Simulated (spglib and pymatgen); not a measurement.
Consider the following.

```yaml
crystal:
  lattice:
    - [4.38240, 0.00000, 0.00000]
    - [0.00000, 4.38240, 0.00000]
    - [0.00000, 0.00000, 10.10352]
  atoms:
    - { symbol: Ce, position: [0.50000, 0.00000, 0.24963] }
    - { symbol: Ce, position: [0.00000, 0.50000, 0.75037] }
    - { symbol: Cu, position: [0.00000, 0.00000, 0.00000] }
    - { symbol: Cu, position: [0.50000, 0.50000, 0.00000] }
    - { symbol: Sb, position: [0.50000, 0.00000, 0.85137] }
    - { symbol: Sb, position: [0.00000, 0.50000, 0.14863] }
    - { symbol: Sb, position: [0.00000, 0.00000, 0.50000] }
    - { symbol: Sb, position: [0.50000, 0.50000, 0.50000] }
```

Find the space group, the conventional cell and the occupied Wyckoff positions.

Tetragonal, point group 4/mmm, Pearson symbol tP8; the primitive cell holds 8 atoms. Sites, in one of the equivalent choices of origin:

Space group P4/nmm, origin choice 1 (No. 129); a = b = 4.382 Å, c = 10.104 Å, α = β = γ = 90.00°

```
atom  site  symmetry       x       y       z
----  ----  --------  ------  ------  ------
Ce      2c       4mm  0.5000  0.0000  0.2496
Cu      2a      -4m2  0.0000  0.0000  0.0000
Sb      2c       4mm  0.0000  0.5000  0.1486
Sb      2b      -4m2  0.5000  0.5000  0.5000
```

The structure is the DFT-relaxed one (GGA, GGA+U or r2SCAN) of Materials Project entry mp-672238. By spglib and pymatgen, symprec 0.01 Å.
